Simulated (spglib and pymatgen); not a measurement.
Space group P2₁/c (No. 14); a = 6.9299 Å, b = 13.7201 Å, c = 5.7948 Å, α = 90.00°, β = 113.28°, γ = 90.00°

```json
[
 {"atom": "Na", "site": "4e", "symmetry": "1", "x": "0.6039", "y": "0.1395", "z": "0.0447"},
 {"atom": "Na", "site": "4e", "symmetry": "1", "x": "0.2139", "y": "0.0578", "z": "0.3521"},
 {"atom": "Ti", "site": "4e", "symmetry": "1", "x": "0.0214", "y": "0.8171", "z": "0.3374"},
 {"atom": "S", "site": "4e", "symmetry": "1", "x": "0.1916", "y": "0.4417", "z": "0.3522"},
 {"atom": "S", "site": "4e", "symmetry": "1", "x": "0.6396", "y": "0.3570", "z": "0.0588"},
 {"atom": "O", "site": "4e", "symmetry": "1", "x": "0.0201", "y": "0.2086", "z": "0.3687"}
]
```

### Question
Generate every atomic position in the conventional cell.

### Answer
24 atoms, in fractional coordinates:

```
atom       x       y       z
----  ------  ------  ------
Na    0.3961  0.6395  0.4553
Na    0.3961  0.8605  0.9553
Na    0.6039  0.1395  0.0447
Na    0.6039  0.3605  0.5447
Na    0.2139  0.0578  0.3521
Na    0.2139  0.4422  0.8521
Na    0.7861  0.5578  0.1479
Na    0.7861  0.9422  0.6479
Ti    0.0214  0.6829  0.8374
Ti    0.0214  0.8171  0.3374
Ti    0.9786  0.1829  0.6626
Ti    0.9786  0.3171  0.1626
S     0.1916  0.0583  0.8522
S     0.1916  0.4417  0.3522
S     0.8084  0.5583  0.6478
S     0.8084  0.9417  0.1478
S     0.3604  0.6430  0.9412
S     0.3604  0.8570  0.4412
S     0.6396  0.1430  0.5588
S     0.6396  0.3570  0.0588
O     0.0201  0.2086  0.3687
O     0.0201  0.2914  0.8687
O     0.9799  0.7086  0.1313
O     0.9799  0.7914  0.6313
```

The structure is the DFT-relaxed one (GGA, GGA+U or r2SCAN) of Materials Project entry mp-557845. By spglib and pymatgen, symprec 0.01 Å.
